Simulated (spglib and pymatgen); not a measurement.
Space group P6/mmm (No. 191); a = b = 5.7340 Å, c = 4.5210 Å, α = β = 90.00°, γ = 120.00°

| atom | site | symmetry | x | y | z |
|---|---|---|---|---|---|
| K | 1a | 6/mmm | 0.0000 | 0.0000 | 0.0000 |
| Au | 2c | -6m2 | 0.3333 | 0.6667 | 0.0000 |
| Au | 3g | mmm | 0.5000 | 0.5000 | 0.5000 |

### Question
Which reflections appear in the electron diffraction pattern down [100]?

### Answer
one of each Friedel pair, out to 0.66 1/Å (kinematic intensities, thin crystal, no double diffraction; above 0.5 % of the strongest):

```
hkl     g (1/Å)  d (Å)  I (%)
------  -------  -----  -----
010       0.201  4.966     13
001       0.221  4.521    1.2
011       0.299  3.343    1.3
0 1 -1    0.299  3.343    1.3
020       0.403  2.483     23
002       0.442  2.260    100
021       0.459  2.176     41
0 2 -1    0.459  2.176     41
012       0.486  2.057    7.3
0 1 -2    0.486  2.057    7.3
022       0.598  1.672     12
0 2 -2    0.598  1.672     12
030       0.604  1.655    4.2
031       0.643  1.554     22
0 3 -1    0.643  1.554     22
003       0.664  1.507    0.6
```

Structure: Materials Project mp-1298, relaxed with DFT. Analysis: spglib and pymatgen, 0.01 Å.
